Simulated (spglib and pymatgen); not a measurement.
Space group Fddd, origin choice 1 (No. 70); a = 6.262 Å, b = 14.875 Å, c = 25.687 Å, α = β = γ = 90.00°

```tsv
atom	site	symmetry	x	y	z
Cs	16g	..2	0.0000	0.0000	0.1801
Sn	8a	222	0.0000	0.0000	0.0000
S	32h	1	0.0413	0.1524	0.3077
Au	16g	..2	0.0000	0.0000	0.4387
```

Q: Do the factor-group analysis of the Γ-point phonons.

A: Point group mmm, 18 atoms in the primitive cell, 54 modes. Γ = 5Ag + 6B1g + 8B2g + 8B3g + 5Au + 6B1u + 8B2u + 8B3u. Acoustic: B1u + B2u + B3u. IR active: 5B1u + 7B2u + 7B3u. Raman active: 5Ag + 6B1g + 8B2g + 8B3g. Silent: 5Au. (Labels as in phonopy's character tables, standard setting.)

The structure is the DFT-relaxed one (GGA, GGA+U or r2SCAN) of Materials Project entry mp-561641. Worked out with spglib and pymatgen to 0.01 Å.
